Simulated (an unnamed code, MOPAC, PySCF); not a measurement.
Two conformers of C3H8O2 (SMILES COCCO), B3LYP-D3(BJ)/def2-TZVP minima.
Conformer 1 (charge 0, multiplicity 1):
```tsv
atom	x (Å)	y (Å)	z (Å)
C	1.9261	0.4464	0.1350
O	0.5315	0.6318	0.2436
C	-0.1951	-0.5845	0.2869
C	-1.6660	-0.2330	0.2680
O	-2.0256	0.4579	-0.9170
H	2.3844	1.4334	0.0995
H	2.3236	-0.1020	0.9982
H	2.1854	-0.1042	-0.7778
H	0.0556	-1.2029	-0.5856
H	0.0529	-1.1500	1.1964
H	-1.9061	0.3628	1.1576
H	-2.2630	-1.1457	0.2974
H	-1.4035	1.1899	-1.0106
```
Conformer 2 (charge 0, multiplicity 1):
```xyz
13

C     -1.800     0.468    -0.506
O     -0.565     0.446    -1.192
C      0.439    -0.329    -0.565
C      1.135     0.411     0.575
O      2.191    -0.365     1.128
H     -2.500     1.024    -1.128
H     -2.187    -0.548    -0.356
H     -1.730     0.963     0.469
H      1.176    -0.571    -1.332
H      0.016    -1.275    -0.193
H      0.415     0.704     1.347
H      1.595     1.321     0.187
H      1.814    -1.135     1.566
```

No zero-point or thermal terms.

Rows in 3-21G carry no dispersion term and start afresh at each structure. The state that AM1 reach isn't checked.

Codes used: the unnamed code with Gaussian orbitals; MOPAC for AM1 (differences of heats of formation); PySCF for 3-21G rows, the dispersion terms.

**Question.** One of these levels gives 79.3 meV for the electronic energy of conformer 2 less that of conformer 1. Name it.
A. revPBE-D3(BJ)/def2-TZVPP
B. AM1
C. PBE-D4/def2-TZVPP
D. B3LYP/3-21G

**Answer.** B, AM1. The others give 179.6 (PBE-D4/def2-TZVPP), 162.7 (revPBE-D3(BJ)/def2-TZVPP), 205.0 (B3LYP/3-21G)
